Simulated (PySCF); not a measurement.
BrH3O3Si. Atoms are numbered in the order given.

```xyz
8

O      0.1922    -2.0155    -0.5683
Si    -0.5260    -0.6723     0.0790
O     -0.8466    -0.9364     1.6811
O     -1.9411    -0.3651    -0.7226
Br     0.8588     1.0972    -0.1292
H      0.5158    -1.9145    -1.4805
H     -0.0640    -1.0089     2.2549
H     -2.3815     0.4689    -0.4828
```

The structure is a stationary point at PBE-D3(BJ)/def2-SVP. The values are those of a single conformer.

These are PBE0/pcSseg-1 run with PySCF values and carry that method's errors.

GIAO shieldings, no solvent; atoms alike by connectivity are averaged. δ = σ(ref) − σ: ¹⁷O against H2O (σ = 334.2 ppm); ²⁹Si against TMS (σ = 352.7 ppm); ¹H against TMS (σ = 31.56 ppm), references at their B3LYP-D3(BJ)/def2-TZVP geometries, non-relativistic (without spin–orbit terms, shifts of atoms bonded to Cl or Br come out too high).

Task: Estimate the chemical shifts. (The exact figures need the calculation; the answer reports its results.)

Result: 
| nucleus | atoms | count | δ (ppm) |
|---|---|---|---|
| ¹⁷O | O1, O3, O4 | 3 | 82.9 |
| ²⁹Si | Si2 | 1 | -37.9 |
| ¹H | H6, H7, H8 | 3 | 2.85 |
